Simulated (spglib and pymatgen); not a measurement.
Space group Pnma (No. 62); a = 7.487 Å, b = 4.665 Å, c = 8.030 Å, α = β = γ = 90.00°

```tsv
atom	site	symmetry	x	y	z
Ce	4c	.m.	0.0136	0.2500	0.3028
Sn	4c	.m.	0.1758	0.2500	0.9159
Pt	4c	.m.	0.2144	0.7500	0.0887
```

### Question
Expand the sites to the full conventional cell.

### Answer
12 atoms, in fractional coordinates:

| atom | x | y | z |
|---|---|---|---|
| Ce | 0.0136 | 0.2500 | 0.3028 |
| Ce | 0.4864 | 0.7500 | 0.8028 |
| Ce | 0.5136 | 0.2500 | 0.1972 |
| Ce | 0.9864 | 0.7500 | 0.6972 |
| Sn | 0.1758 | 0.2500 | 0.9159 |
| Sn | 0.3242 | 0.7500 | 0.4159 |
| Sn | 0.6758 | 0.2500 | 0.5841 |
| Sn | 0.8242 | 0.7500 | 0.0841 |
| Pt | 0.2144 | 0.7500 | 0.0887 |
| Pt | 0.2856 | 0.2500 | 0.5887 |
| Pt | 0.7144 | 0.7500 | 0.4113 |
| Pt | 0.7856 | 0.2500 | 0.9113 |

Structure: Materials Project mp-20834, relaxed with DFT. By spglib and pymatgen, symprec 0.01 Å.
